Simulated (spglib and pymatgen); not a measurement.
```cif
data_I6Os2Pr6
_chemical_formula_sum 'Pr6 Os2 I6'
_space_group_name_H-M_alt 'P21/m'
_space_group_IT_number 11
_space_group_name_Hall '-P 2yb'
_cell_length_a 9.33649
_cell_length_b 4.36026
_cell_length_c 12.67143
_cell_angle_alpha 90.000
_cell_angle_beta 92.947
_cell_angle_gamma 90.000
loop_
_atom_site_label
_atom_site_type_symbol
_atom_site_symmetry_multiplicity
_atom_site_Wyckoff_symbol
_atom_site_fract_x
_atom_site_fract_y
_atom_site_fract_z
_atom_site_occupancy
Pr1 Pr 2 e 0.30808 0.25000 0.11858 1
Pr2 Pr 2 e 0.11673 0.75000 0.33147 1
Pr3 Pr 2 e 0.90282 0.25000 0.11024 1
Os1 Os 2 e 0.10931 0.75000 0.12029 1
I1 I 2 e 0.60387 0.75000 0.13316 1
I2 I 2 e 0.86656 0.25000 0.38259 1
I3 I 2 e 0.36852 0.25000 0.37622 1
```

**Question.** How many optical modes are there at Γ, of which symmetry, and which show in IR and Raman spectra?

**Answer.** Point group 2/m, 14 atoms in the primitive cell, 42 modes. Γ = 14Ag + 7Bg + 7Au + 14Bu. Acoustic: Au + 2Bu. IR active: 6Au + 12Bu. Raman active: 14Ag + 7Bg. Silent: none. (Labels as in phonopy's character tables, standard setting.)

Structure: Materials Project mp-570779, relaxed with DFT. Worked out with spglib and pymatgen to 0.01 Å.
